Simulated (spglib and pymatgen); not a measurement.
## BaCrN2: a form to analyse

An unreduced description of a crystal follows.

```xyz
16
Lattice="1.5676 11.3175 -1.4877 3.6853 5.2290 -0.9558 5.1017 -1.7794 -8.1613" Properties=species:S:1:pos:R:3 pbc="T T T"
Ba     2.3230     7.9191    -1.8822
Ba     5.3718    10.6245    -6.4354
Ba     4.9577     7.1393    -5.0383
Ba     8.0065     9.8447    -9.5915
Cr     4.2061     2.5220    -5.9656
Cr     6.9470     1.8815    -7.9494
Cr     1.8149     4.5647    -2.0366
Cr     4.5558     3.9243    -4.0204
N      1.6006     2.8257    -1.4442
N      7.1613     3.6206    -8.5418
N      4.4853     4.3461    -5.8417
N      4.2766     2.1001    -4.1443
N      4.0345    10.3753    -3.8344
N      6.2949     7.3884    -7.6393
N      5.5111     1.7297    -6.8955
N      3.2507     4.7166    -3.0905
```

Question: Reduce this cell to its standard setting and name the space group.

Answer: Orthorhombic, point group mmm, Pearson symbol oS32; the primitive cell holds 16 atoms. Sites, in one of the equivalent choices of origin:

Space group Cmce (No. 64); a = 5.8817 Å, b = 11.5220 Å, c = 7.8234 Å, α = β = γ = 90.00°

```csv
atom,site,symmetry,x,y,z
Ba,8f,m..,0.0000,0.1588,0.4403
Cr,8f,m..,0.0000,0.4491,0.3645
N,8f,m..,0.0000,0.1065,0.0892
N,8e,.2.,0.2500,0.4074,0.2500
```

Structure: Materials Project mp-1029770, relaxed with DFT. Worked out with spglib and pymatgen to 0.01 Å.
